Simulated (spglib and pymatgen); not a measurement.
Space group C2/m (No. 12); a = 23.8307 Å, b = 4.3102 Å, c = 19.1856 Å, α = 90.00°, β = 125.90°, γ = 90.00°

```
atom  site  symmetry       x       y       z
----  ----  --------  ------  ------  ------
La      4i         m  0.4877  0.0000  0.1227
La      4i         m  0.1288  0.0000  0.1035
La      4i         m  0.1554  0.0000  0.6032
La      4i         m  0.4953  0.0000  0.4085
B       4i         m  0.0036  0.0000  0.9529
B       4g         2  0.0000  0.3153  0.0000
C       4i         m  0.0355  0.0000  0.5240
I       4i         m  0.0178  0.0000  0.7403
I       4i         m  0.1612  0.5000  0.2559
I       4i         m  0.3375  0.0000  0.5168
I       4i         m  0.3232  0.0000  0.2532
I       4i         m  0.1813  0.5000  0.0236
```

Q: Compute the powder pattern for Ag Kα radiation (λ = 0.560885 Å).

A: Simulated powder pattern, Ag Kα, λ = 0.560885 Å (kinematic, ideal powder, no thermal factors, no anomalous dispersion; the 30 strongest lines at most, above 1 %, up to 2θ = 30°):

```json
[
 {"2θ (°)": "3.47", "I/Imax (%)": "18", "hkl": "(-2 0 2)"},
 {"2θ (°)": "5.40", "I/Imax (%)": "7.5", "hkl": "(-4 0 2)"},
 {"2θ (°)": "6.66", "I/Imax (%)": "10.0", "hkl": "(202)+(400)"},
 {"2θ (°)": "7.65", "I/Imax (%)": "6.6", "hkl": "(110)"},
 {"2θ (°)": "8.94", "I/Imax (%)": "7.9", "hkl": "(-6 0 1)"},
 {"2θ (°)": "9.10", "I/Imax (%)": "7.5", "hkl": "(-3 1 3)"},
 {"2θ (°)": "9.15", "I/Imax (%)": "11", "hkl": "(112)"},
 {"2θ (°)": "10.00", "I/Imax (%)": "43", "hkl": "(600)"},
 {"2θ (°)": "10.04", "I/Imax (%)": "100", "hkl": "(-3 1 4)"},
 {"2θ (°)": "10.09", "I/Imax (%)": "12", "hkl": "(-5 1 2)"},
 {"2θ (°)": "10.59", "I/Imax (%)": "7.2", "hkl": "(204)"},
 {"2θ (°)": "10.81", "I/Imax (%)": "10", "hkl": "(-8 0 4)+(-2 0 6)"},
 {"2θ (°)": "11.06", "I/Imax (%)": "10", "hkl": "(312)"},
 {"2θ (°)": "11.19", "I/Imax (%)": "16", "hkl": "(510)"},
 {"2θ (°)": "11.84", "I/Imax (%)": "8.7", "hkl": "(-6 0 7)"},
 {"2θ (°)": "12.43", "I/Imax (%)": "6.5", "hkl": "(006)"},
 {"2θ (°)": "13.43", "I/Imax (%)": "13", "hkl": "(-6 0 8)"},
 {"2θ (°)": "14.09", "I/Imax (%)": "32", "hkl": "(314)"},
 {"2θ (°)": "14.29", "I/Imax (%)": "23", "hkl": "(-9 1 4)+(-7 1 7)"},
 {"2θ (°)": "14.37", "I/Imax (%)": "11", "hkl": "(-9 1 5)+(-3 1 7)"},
 {"2θ (°)": "14.95", "I/Imax (%)": "22", "hkl": "(020)"},
 {"2θ (°)": "16.60", "I/Imax (%)": "7.1", "hkl": "(008)+(-12 0 4)"},
 {"2θ (°)": "18.02", "I/Imax (%)": "17", "hkl": "(620)"},
 {"2θ (°)": "20.05", "I/Imax (%)": "7.4", "hkl": "(-9 1 11)+(-13 1 9)"},
 {"2θ (°)": "20.08", "I/Imax (%)": "5.5", "hkl": "(606)+(12 0 0)"},
 {"2θ (°)": "20.15", "I/Imax (%)": "8.3", "hkl": "(-6 2 8)"},
 {"2θ (°)": "22.41", "I/Imax (%)": "5.7", "hkl": "(028)+(-12 2 4)"},
 {"2θ (°)": "23.51", "I/Imax (%)": "9.8", "hkl": "(-3 3 4)"},
 {"2θ (°)": "25.13", "I/Imax (%)": "5.6", "hkl": "(626)+(12 2 0)"},
 {"2θ (°)": "25.55", "I/Imax (%)": "5.9", "hkl": "(334)"}
]
```

Coordinates from mp-672196 of the Materials Project (computed, not measured). (spglib and pymatgen; tolerance 0.01 Å.)
